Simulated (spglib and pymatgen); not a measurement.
```
CELL_PARAMETERS angstrom
      7.61507     0.00000     0.00000
      0.00000     7.61507     0.00000
      0.00000     0.00000     3.69496
ATOMIC_POSITIONS crystal
  Tb 0.66984 0.16984 0.50000
  Tb 0.33016 0.83016 0.50000
  Tb 0.83016 0.66984 0.50000
  Tb 0.16984 0.33016 0.50000
  Mg 0.00000 0.00000 0.00000
  Mg 0.50000 0.50000 0.00000
  Cu 0.12259 0.62259 0.00000
  Cu 0.87741 0.37741 0.00000
  Cu 0.37741 0.12259 0.00000
  Cu 0.62259 0.87741 0.00000
```

Q: Convert this structure to an XYZ file.

A: 
```xyz
10
Lattice="7.6151 0.0000 0.0000 0.0000 7.6151 0.0000 0.0000 0.0000 3.6950" Properties=species:S:1:pos:R:3 pbc="T T T"
Tb     5.1009     1.2933     1.8475
Tb     2.5142     6.3217     1.8475
Tb     6.3217     5.1009     1.8475
Tb     1.2933     2.5142     1.8475
Mg     0.0000     0.0000     0.0000
Mg     3.8075     3.8075     0.0000
Cu     0.9335     4.7411     0.0000
Cu     6.6815     2.8740     0.0000
Cu     2.8740     0.9335     0.0000
Cu     4.7411     6.6815     0.0000
```

Structure: Materials Project mp-1205707, relaxed with DFT. Worked out with spglib and pymatgen to 0.01 Å.
